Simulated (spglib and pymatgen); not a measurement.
Given:

```cif
data_Al4Te6
_chemical_formula_sum 'Al4 Te6'
_space_group_name_H-M_alt 'P 1'
_space_group_IT_number 1
_cell_length_a 7.39784
_cell_length_b 7.39784
_cell_length_c 8.05855
_cell_angle_alpha 116.190
_cell_angle_beta 116.190
_cell_angle_gamma 59.596
loop_
_space_group_symop_operation_xyz
  'x, y, z'
loop_
_atom_site_label
_atom_site_type_symbol
_atom_site_fract_x
_atom_site_fract_y
_atom_site_fract_z
_atom_site_occupancy
Al1 Al 0.98612 0.17824 0.50411 1
Al2 Al 0.17824 0.98612 0.00411 1
Al3 Al 0.67804 0.80894 0.49492 1
Al4 Al 0.80894 0.67804 0.99492 1
Te1 Te 0.13235 0.29933 0.88808 1
Te2 Te 0.29933 0.13235 0.38808 1
Te3 Te 0.78197 0.97787 0.87897 1
Te4 Te 0.97787 0.78197 0.37897 1
Te5 Te 0.45103 0.62271 0.85897 1
Te6 Te 0.62271 0.45103 0.35897 1
```

Q: Reduce this cell to its standard setting and name the space group.

A: Monoclinic, point group m, Pearson symbol mS20; the primitive cell holds 10 atoms. Sites, in one of the equivalent choices of origin:

Space group Cc (No. 9); a = 12.839 Å, b = 7.353 Å, c = 8.059 Å, α = 90.00°, β = 120.57°, γ = 90.00°

| atom | site | symmetry | x | y | z |
|---|---|---|---|---|---|
| Al | 4a | 1 | 0.0822 | 0.0961 | 0.5041 |
| Al | 4a | 1 | 0.2435 | 0.5655 | 0.4949 |
| Te | 4a | 1 | 0.2158 | 0.0835 | 0.8881 |
| Te | 4a | 1 | 0.3799 | 0.4021 | 0.3790 |
| Te | 4a | 1 | 0.0369 | 0.4142 | 0.3590 |

Coordinates from mp-1228524 of the Materials Project (computed, not measured). Worked out with spglib and pymatgen to 0.01 Å.
